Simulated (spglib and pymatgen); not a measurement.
Consider the following.

```cif
data_Ge4Rh2Sm4
_chemical_formula_sum 'Sm4 Ge4 Rh2'
_space_group_name_H-M_alt 'P 1'
_space_group_IT_number 1
_cell_length_a 5.76915
_cell_length_b 5.76915
_cell_length_c 10.53613
_cell_angle_alpha 115.366
_cell_angle_beta 115.366
_cell_angle_gamma 44.243
loop_
_space_group_symop_operation_xyz
  'x, y, z'
loop_
_atom_site_label
_atom_site_type_symbol
_atom_site_fract_x
_atom_site_fract_y
_atom_site_fract_z
_atom_site_occupancy
Sm1 Sm 0.98767 0.98767 0.66777 1
Sm2 Sm 0.01233 0.01233 0.33223 1
Sm3 Sm 0.80890 0.80890 0.88194 1
Sm4 Sm 0.19110 0.19110 0.11806 1
Ge1 Ge 0.64638 0.64638 0.55704 1
Ge2 Ge 0.35362 0.35362 0.44296 1
Ge3 Ge 0.51519 0.51519 0.88396 1
Ge4 Ge 0.48481 0.48481 0.11604 1
Rh1 Rh 0.73089 0.73089 0.34038 1
Rh2 Rh 0.26911 0.26911 0.65962 1
```

**Question.** Determine the space group and list the independent atoms.

**Answer.** Monoclinic, point group 2/m, Pearson symbol mS20; the primitive cell holds 10 atoms. Sites, in one of the equivalent choices of origin:

Space group C2/m (No. 12); a = 10.689 Å, b = 4.345 Å, c = 10.536 Å, α = 90.00°, β = 117.55°, γ = 90.00°

```json
[
 {"atom": "Sm", "site": "4i", "symmetry": "m", "x": "0.0123", "y": "0.0000", "z": "0.3322"},
 {"atom": "Sm", "site": "4i", "symmetry": "m", "x": "0.1911", "y": "0.0000", "z": "0.1181"},
 {"atom": "Ge", "site": "4i", "symmetry": "m", "x": "0.3536", "y": "0.0000", "z": "0.4430"},
 {"atom": "Ge", "site": "4i", "symmetry": "m", "x": "0.4848", "y": "0.0000", "z": "0.1160"},
 {"atom": "Rh", "site": "4i", "symmetry": "m", "x": "0.2691", "y": "0.0000", "z": "0.6596"}
]
```

The structure is the DFT-relaxed one (GGA, GGA+U or r2SCAN) of Materials Project entry mp-1206581. (spglib and pymatgen; tolerance 0.01 Å.)
